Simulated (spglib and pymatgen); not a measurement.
```
CELL_PARAMETERS angstrom
      5.46814    -5.33793     0.00000
      5.46814     5.33793     0.00000
     -4.81927     0.00000     5.70350
ATOMIC_POSITIONS crystal
  Dy 0.22392 0.77608 0.25000
  Dy 0.77608 0.22392 0.75000
  Tl 0.79514 0.20486 0.25000
  Tl 0.20486 0.79514 0.75000
  W  0.29913 0.31045 0.28212
  W  0.70087 0.68955 0.71788
  W  0.68955 0.70087 0.21788
  W  0.31045 0.29913 0.78212
  O  0.37969 0.24523 0.05815
  O  0.62031 0.75477 0.94185
  O  0.75477 0.62031 0.44185
  O  0.24523 0.37969 0.55815
  O  0.62488 0.93748 0.37706
  O  0.37512 0.06252 0.62294
  O  0.06252 0.37512 0.12294
  O  0.93748 0.62488 0.87706
  O  0.41016 0.62980 0.46608
  O  0.58984 0.37020 0.53392
  O  0.37020 0.58984 0.03392
  O  0.62980 0.41016 0.96608
  O  0.21670 0.04538 0.19047
  O  0.78330 0.95462 0.80953
  O  0.95462 0.78330 0.30953
  O  0.04538 0.21670 0.69047
```

Task: Compute the reciprocal basis b1, b2, b3 (a_i·b_j = 2π δ_ij).

Result: rows in 1/Å:
```
 0.5745  -0.5885   0.4855
 0.5745   0.5885   0.4855
 0.0000   0.0000   1.1016
```

Zone volume 0.7450 Å⁻³.

Task: Reduce the Γ-centred 8×8×8 Monkhorst–Pack mesh by symmetry and time reversal: how many points are left?

Result: 150 of 512.

The structure is the DFT-relaxed one (GGA, GGA+U or r2SCAN) of Materials Project entry mp-1212931. Worked out with spglib and pymatgen to 0.01 Å.
